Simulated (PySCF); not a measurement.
Gas-phase reaction: 3 InHCl2 ⇌ 2 InCl2 + Cl2 + InH3

Computed with PySCF and rigid-rotor harmonic-oscillator thermochemistry at 1 bar. † marks an energy on the PBE0/def2-TZVP geometry and frequencies. MP2 and CCSD(T) freeze the core. Open shells (unrestricted): InCl2 (multiplicity 2); the rest are closed-shell singlets. In: scalar-relativistic def2 core potential, no spin-orbit coupling. InHCl2, InCl2, InH3: computed as isolated molecules; such fragments, hydroxides, amides, oligomers or adducts are transient or little studied in the gas. MP2 isn't extrapolated to the basis-set limit. CCSD(T) isn't extrapolated to the basis-set limit.

PBE0/def2-SVP† gives ΔH°(298 K) = 522 kJ.

### Question
What do MP2/def2-SVP†, CCSD(T)/def2-SVP†, BLYP/def2-TZVP† give?

### Answer
MP2/def2-SVP†: 569 kJ; CCSD(T)/def2-SVP†: 544 kJ; BLYP/def2-TZVP†: 447 kJ. For scale, ΔH°(298 K) is 522 kJ at this level, 532 kJ at ωB97M-V/def2-TZVP†, and runs from 399 to 569 kJ over the 18 levels computed.
